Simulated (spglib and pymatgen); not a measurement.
Simulated powder pattern, Cu Kα1, λ = 1.54056 Å (kinematic, ideal powder, no thermal factors, no anomalous dispersion; the 14 strongest lines at most, above 1 %, up to 2θ = 90°):

```
2θ (°)  I/Imax (%)
------  ----------
27.81          9.2
33.43          100
36.32           79
37.07           54
42.25           21
44.02           12
46.78           22
51.34           14
56.91           25
61.14           25
64.85           11
68.11           24
71.97           11
78.22          8.4
```

### Question
Pick the candidate that matches the pattern.
(A) DyCdCu, P-62m (No. 189), a = b = 7.4036 Å, c = 3.8806 Å, α = β = 90.00°, γ = 120.00°
(B) Dy(CuGe)2, I4/mmm (No. 139), a = b = 4.0182 Å, c = 10.2613 Å, α = β = γ = 90.00°
(C) DyCdGa, P-62m (No. 189), a = b = 7.1979 Å, c = 4.3787 Å, α = β = 90.00°, γ = 120.00°
(D) DyCu4Ag, F-43m (No. 216), a = b = c = 7.0751 Å, α = β = γ = 90.00°

### Answer
A, DyCdCu, P-62m (No. 189), a = b = 7.4036 Å, c = 3.8806 Å, α = β = 90.00°, γ = 120.00°

Other candidates: Dy(CuGe)2, DFT-relaxed, Materials Project mp-22066; DyCu4Ag, DFT-relaxed, Materials Project mp-1072033; DyCdGa, DFT-relaxed, Materials Project mp-1079242.

The structure is the DFT-relaxed one (GGA, GGA+U or r2SCAN) of Materials Project entry mp-1078853. Analysis: spglib and pymatgen, 0.01 Å.
